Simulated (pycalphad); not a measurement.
An equivalent pycalphad script:

```python
from pycalphad import Database, equilibrium, calculate, variables as v
import numpy as np
db = Database('COST507.tdb')
comps = ['AL', 'TA', 'VA']
phases = ['AL3M_D022', 'AL3TA2_H', 'AL3TA2_L', 'BCC_A2', 'FCC_A1', 'LIQUID', 'SIGMA']
eq = equilibrium(db, comps, phases, {v.X('TA'): 0.062, v.T: np.arange(1850, 499, -50), v.P: 101325, v.N: 1}, output=['HM', 'SM'])
```

CALPHAD calculation (pycalphad, COST 507 light-alloy database (1999)), 1 atm. These are 1990s assessments: newer ones move some temperatures and phases. Amounts are mole fractions of atoms. Kinetics are ignored, which matters at the lower temperatures.

Results at three of the temperatures:

```
T = 1650.00 K, P = 101325 Pa, N = 1 mol of atoms
G = -101421 J/mol, H = 44192 J/mol, S = 88.25 J/(mol K)  (SER reference)
chemical potentials (J/mol): Al -96600, Ta -174350
phase             fraction      x(Al)      x(Ta)
LIQUID              0.8829     0.9629     0.0371
AL3M_D022           0.1171     0.7500     0.2500
```

```
T = 1550.00 K, P = 101325 Pa, N = 1 mol of atoms
G = -92756 J/mol, H = 39239 J/mol, S = 85.16 J/(mol K)  (SER reference)
chemical potentials (J/mol): Al -87517, Ta -172014
phase             fraction      x(Al)      x(Ta)
LIQUID              0.8165     0.9803     0.0197
AL3M_D022           0.1835     0.7500     0.2500
```

```
T = 1200.00 K, P = 101325 Pa, N = 1 mol of atoms
G = -64564 J/mol, H = 26582 J/mol, S = 75.96 J/(mol K)  (SER reference)
chemical potentials (J/mol): Al -58011, Ta -163701
phase             fraction      x(Al)      x(Ta)
LIQUID              0.7566     0.9985     0.0015
AL3M_D022           0.2434     0.7500     0.2500
```

Changes of the phase set, refined by bisection:

```tsv
T (K)	phases above	phases below
1729.8	liquid	AL3M_D022 + liquid
934.0	AL3M_D022 + liquid	AL3M_D022 + fcc
```

Database names, with the compositions (at.%) that they take in these runs: AL3M_D022: Al 75 Ta 25.
